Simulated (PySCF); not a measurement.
Gas-phase reaction: 3 H2BNH2 + N2 ⇌ borazine + 2 NH3

Energies from PySCF (xtb for GFN2), thermal terms from the rigid-rotor harmonic-oscillator model, ideal gas at 1 bar. † marks an energy on the PBE0/def2-TZVP geometry and frequencies; other levels use their own. CCSD(T) freezes the core. 6-31G* has spherical d functions here. All species are closed-shell singlets. B3LYP is the form with VWN-RPA correlation. H2BNH2: computed as isolated molecules; such fragments, hydroxides, amides, oligomers or adducts are transient or little studied in the gas. CCSD(T) isn't extrapolated to the basis-set limit. The harmonic model lacks anharmonicity and excited electronic states, which grow with temperature; levels with a mode under 35 cm⁻¹ are left out.

ΔH° and ΔS° at 298 K: B3LYP/6-31G* -301 kJ, -205 J/K; BLYP/def2-TZVP† -274 kJ, -204 J/K; CCSD(T)/def2-SVP† -295 kJ, -204 J/K; GFN2-xTB -417 kJ, -203 J/K.

With the heat capacities included, give log10 K (1 bar) at 600, 1200, 1400, 1600, 2000 K from B3LYP/6-31G*, BLYP/def2-TZVP†, CCSD(T)/def2-SVP†, GFN2-xTB.


```csv
T (K),B3LYP/6-31G*,BLYP/def2-TZVP†,CCSD(T)/def2-SVP†,GFN2-xTB
600,15.4,13.2,15.0,25.7
1200,2.3,1.3,2.2,7.5
1400,0.5,-0.4,0.4,4.9
1600,-0.9,-1.7,-1.0,3.0
2000,-2.9,-3.4,-2.9,0.3
```
